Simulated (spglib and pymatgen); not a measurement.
Simulated powder pattern, Cu Kα, λ = 1.54184 Å (kinematic, ideal powder, no thermal factors, no anomalous dispersion; the 14 strongest lines at most, above 1 %, up to 2θ = 90°):

| 2θ (°) | I/Imax (%) |
|---|---|
| 21.88 | 38 |
| 24.48 | 23 |
| 27.99 | 50 |
| 32.36 | 100 |
| 37.52 | 42 |
| 42.75 | 31 |
| 48.52 | 10.0 |
| 48.83 | 19 |
| 49.87 | 14 |
| 51.87 | 18 |
| 58.16 | 23 |
| 62.05 | 10 |
| 66.88 | 15 |
| 71.73 | 20 |

Question: Pick the candidate that matches the pattern.
(A) NdCoSi3, I4mm (No. 107), a = b = 4.1152 Å, c = 9.5749 Å, α = β = γ = 90.00°
(B) NdSi3Os, I4mm (No. 107), a = b = 4.2427 Å, c = 9.9401 Å, α = β = γ = 90.00°
(C) NdAlSi, I4₁md (No. 109), a = b = 4.2306 Å, c = 14.5464 Å, α = β = γ = 90.00°
(D) BaAlSi, P-6m2 (No. 187), a = b = 4.3076 Å, c = 5.2259 Å, α = β = 90.00°, γ = 120.00°

Answer: C, NdAlSi, I4₁md (No. 109), a = b = 4.2306 Å, c = 14.5464 Å, α = β = γ = 90.00°

Other candidates: NdSi3Os, DFT-relaxed, Materials Project mp-1068775; BaAlSi, DFT-relaxed, Materials Project mp-13149; NdCoSi3, DFT-relaxed, Materials Project mp-1069204.

The structure is the DFT-relaxed one (GGA, GGA+U or r2SCAN) of Materials Project entry mp-1220161. Analysis: spglib and pymatgen, 0.01 Å.
